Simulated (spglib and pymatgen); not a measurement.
Here is the system:

```
EuGe3Pd
1.0
   -2.23230     2.23230     5.05367
    2.23230    -2.23230     5.05367
    2.23230     2.23230    -5.05367
Eu Ge Pd
1 3 1
Cartesian
  0.00000   0.00000   0.00798
  2.23230   0.00000   2.61366
  0.00000   2.23230   2.61366
  0.00000   0.00000   4.10267
  0.00000   0.00000   6.56088
```

Question: Reduce this cell to its standard setting and name the space group.

Answer: Tetragonal, point group 4mm, Pearson symbol tI10; the primitive cell holds 5 atoms. Sites, in one of the equivalent choices of origin:

Space group I4mm (No. 107); a = b = 4.465 Å, c = 10.107 Å, α = β = γ = 90.00°

```json
[
 {"atom": "Eu", "site": "2a", "symmetry": "4mm", "x": "0.0000", "y": "0.0000", "z": "0.0008"},
 {"atom": "Ge", "site": "4b", "symmetry": "2mm.", "x": "0.0000", "y": "0.5000", "z": "0.2586"},
 {"atom": "Ge", "site": "2a", "symmetry": "4mm", "x": "0.0000", "y": "0.0000", "z": "0.4059"},
 {"atom": "Pd", "site": "2a", "symmetry": "4mm", "x": "0.0000", "y": "0.0000", "z": "0.6491"}
]
```

The structure is the DFT-relaxed one (GGA, GGA+U or r2SCAN) of Materials Project entry mp-1068422. Analysis: spglib and pymatgen, 0.01 Å.
